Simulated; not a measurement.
A geometry optimisation was started from the structure below. C2Al3, start arrangement: zigzag chain, atoms in the order Al-C-C-Al-Al.

```xyz
5

Al    -0.4070     0.0000    -3.5405
C      0.6104     0.0000    -1.7702
C     -0.4070     0.0000     0.0000
Al     0.6104     0.0000     1.7702
Al    -0.4070     0.0000     3.5405
```
Charge 0, spin multiplicity 2.

Question: What does the optimisation end at, by B3LYP (VWN5)-D3(BJ)/def2-TZVP, unrestricted?

Answer: After 18 energy evaluations the energy has fallen by 184.6 kcal/mol and the atoms rearrange to a network that is a bent chain Al–C–C–Al–Al. Against the start: Newly counted as bonds: C2–C3 (2.04 → 1.23 Å). The end point (Cs): minimum.

Final geometry:
```xyz
5

Al    -0.3227     0.0000    -3.5149
C      0.0300     0.0000    -1.5775
C      0.2397     0.0000    -0.3618
Al     0.6581     0.0000     1.5147
Al    -0.6052     0.0000     3.9395
```

Another start of this set ends 19.1 kcal/mol lower at this level (planar, 5 bonds (2 Al with 1 neighbour, 1 Al with 2 neighbours, 2 C with 3 neighbours); C2v). At the end point <S²> = 0.77. The multiplicity was held at 2; other spin states were not compared, and one may lie lower. Bonds are judged by distance (1.2 times the sum of covalent radii, 1.32 for bridging hydrogen, 1.5 where pieces are held stiffly; atoms across a flat four-ring of two O, N, S or halogen bridges, and doubly bridged s-block atoms, are not joined).
